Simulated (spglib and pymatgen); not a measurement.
The cell below is in an arbitrary setting: basis, origin, orientation and order of atoms are not standard.

```yaml
crystal:
  lattice:
    - [-3.04000, 5.52859, -5.26866]
    - [-4.49748, 3.23297, -8.57696]
    - [-11.21712, 5.51974, -4.43175]
  atoms:
    - { symbol: Ga, position: [0.64437, 0.11609, 0.54763] }
    - { symbol: Ga, position: [0.56280, 0.45960, 0.07315] }
    - { symbol: Ga, position: [0.24982, 0.77258, 0.76017] }
    - { symbol: Ga, position: [0.34688, 0.97794, 0.90360] }
    - { symbol: Ga, position: [0.03892, 0.45960, 0.33509] }
    - { symbol: Ga, position: [0.94186, 0.25424, 0.19166] }
    - { symbol: Ga, position: [0.21816, 0.97794, 0.46796] }
    - { symbol: Ga, position: [0.07058, 0.25424, 0.62730] }
    - { symbol: Ga, position: [0.72594, 0.77258, 0.02211] }
    - { symbol: Pt, position: [0.53101, 0.61609, 0.35431] }
    - { symbol: Pt, position: [0.75773, 0.61609, 0.74095] }
    - { symbol: Y, position: [0.64437, 0.11609, 0.04763] }
    - { symbol: Y, position: [0.94893, 0.81153, 0.35219] }
    - { symbol: Y, position: [0.33981, 0.42065, 0.74307] }
```

Reduce this cell to its standard setting and name the space group.

Orthorhombic, point group mmm, Pearson symbol oI28; the primitive cell holds 14 atoms. Sites, in one of the equivalent choices of origin:

Space group Immm (No. 71); a = 4.282 Å, b = 9.712 Å, c = 12.554 Å, α = 90.00°, β = 90.00°, γ = 90.00°

```json
[
 {"atom": "Y", "site": "2a", "symmetry": "mmm", "x": "0.0000", "y": "0.0000", "z": "0.0000"},
 {"atom": "Y", "site": "4i", "symmetry": "mm2", "x": "0.0000", "y": "0.0000", "z": "0.3046"},
 {"atom": "Ga", "site": "2d", "symmetry": "mmm", "x": "0.0000", "y": "0.5000", "z": "0.0000"},
 {"atom": "Ga", "site": "8l", "symmetry": "m..", "x": "0.0000", "y": "0.3690", "z": "0.3435"},
 {"atom": "Ga", "site": "8l", "symmetry": "m..", "x": "0.0000", "y": "0.2822", "z": "0.1381"},
 {"atom": "Pt", "site": "4h", "symmetry": "m2m", "x": "0.0000", "y": "0.1933", "z": "0.5000"}
]
```

Structure: Materials Project mp-1104240, relaxed with DFT. Analysis: spglib and pymatgen, 0.01 Å.
